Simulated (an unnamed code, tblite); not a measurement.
Dissociation curve of N2, singlet.

GFN2-xTB, 300 K electronic temperature (tblite); MRCISD+Q = FIC MRCISD+Q on CASSCF(10,8)/aug-cc-pVTZ, frozen core (unnamed code).

Energies relative to the lowest point of each curve near equilibrium, in mEh; the last columns give the difference from MRCISD+Q:

```csv
R / Å,GFN2-xTB,MRCISD+Q,GFN2-xTB − MRCISD+Q
0.88,241.7,233.3,8.5
0.93,124.4,123.0,1.4
0.98,53.4,54.8,-1.5
1.03,15.4,17.3,-1.9
1.07,2.2,3.3,-1.1
1.09,0.0,0.5,-0.5
1.11,0.2,0.0,0.2
1.15,6.4,4.6,1.8
1.20,22.6,18.4,4.2
1.28,60.3,51.9,8.4
1.36,105.5,92.1,13.4
1.46,164.4,143.7,20.7
1.64,262.8,225.3,37.5
1.78,326.3,272.4,54.0
1.95,387.6,309.3,78.3
2.20,451.9,333.8,118.1
2.41,487.7,340.9,146.8
2.68,516.3,344.2,172.1
2.97,532.4,345.6,186.7
3.22,539.4,346.2,193.2
3.82,543.9,346.8,197.1
4.41,544.1,347.0,197.1
```

GFN2-xTB is furthest from MRCISD+Q at 4.41 (197.1 mEh, above); its mean absolute difference over the points is 65.7 mEh.
